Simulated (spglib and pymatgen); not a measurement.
A powder of Ca3SiO5 is trigonal.

Simulated powder pattern, Cu Kα1, λ = 1.54056 Å (kinematic, ideal powder, no thermal factors, no anomalous dispersion; the 18 strongest lines at most, above 1 %, up to 2θ = 90°):

```
2θ (°)  I/Imax (%)
------  ----------
14.65           19
28.91           74
29.55           24
31.59           77
32.01          100
33.75           76
40.53           29
40.56           16
40.90           14
44.98           15
46.03           25
48.86           14
50.83           79
55.39           36
58.76           24
61.09           38
84.56           13
87.78           18
```

Index the lines and give the lattice centring and cell parameters.

Centring R, a = b = 7.180 Å, c = 25.465 Å, α = β = 90.00°, γ = 120.00°. Lines: 14.65° (1 0 -1 1), 28.91° (0 2 -2 1), 29.55° (2 0 -2 2), 31.59° (0009), 32.01° (0 2 -2 4), 33.75° (2 0 -2 5), 40.53° (2 0 -2 8), 40.56° (1 1 -2 9), 40.90° (2 1 -3 4), 44.98° (3 0 -3 3)+(0 3 -3 3), 46.03° (0 2 -2 10), 48.86° (0 3 -3 6)+(3 0 -3 6), 50.83° (2 2 -4 0), 55.39° (0 2 -2 13), 58.76° (2 0 -2 14), 61.09° (2 2 -4 9), 84.56° (4 2 -6 5), 87.78° (2 2 -4 18). The structure behind the pattern has space group R3m, hexagonal axes (No. 160); the lines alone need not fix it.

Structure: Materials Project mp-558273, relaxed with DFT. (spglib and pymatgen; tolerance 0.01 Å.)
